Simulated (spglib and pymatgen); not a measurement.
Simulated powder pattern, Cu Kα1, λ = 1.54056 Å (kinematic, ideal powder, no thermal factors, no anomalous dispersion; the 14 strongest lines at most, above 1 %, up to 2θ = 90°):

```csv
2θ (°),I/Imax (%)
23.48,16
25.56,100
26.71,20
27.93,23
28.10,85
28.22,16
30.24,59
30.73,68
34.13,18
34.86,16
37.57,25
37.59,22
42.00,15
51.37,15
```

**Question.** Pick the candidate that matches the pattern.
A. Ba2H4Pd, Pnma (No. 62), a = 8.1433 Å, b = 5.8135 Å, c = 10.2849 Å, α = β = γ = 90.00°
B. BaAlH5, Pna2₁ (No. 33), a = 9.2317 Å, b = 7.0613 Å, c = 5.1020 Å, α = β = γ = 90.00°
C. Sr2H4Pd, Pnma (No. 62), a = 7.6496 Å, b = 5.5206 Å, c = 9.7460 Å, α = β = γ = 90.00°
D. Ba3H12Ir2, P-3m1 (No. 164), a = b = 5.5090 Å, c = 8.9015 Å, α = β = 90.00°, γ = 120.00°

**Answer.** A, Ba2H4Pd, Pnma (No. 62), a = 8.1433 Å, b = 5.8135 Å, c = 10.2849 Å, α = β = γ = 90.00°

Other candidates: BaAlH5, DFT-relaxed, Materials Project mp-644097; Sr2H4Pd, DFT-relaxed, Materials Project mp-1179173; Ba3H12Ir2, DFT-relaxed, Materials Project mp-643047.

The structure is the DFT-relaxed one (GGA, GGA+U or r2SCAN) of Materials Project entry mp-1193896. By spglib and pymatgen, symprec 0.01 Å.
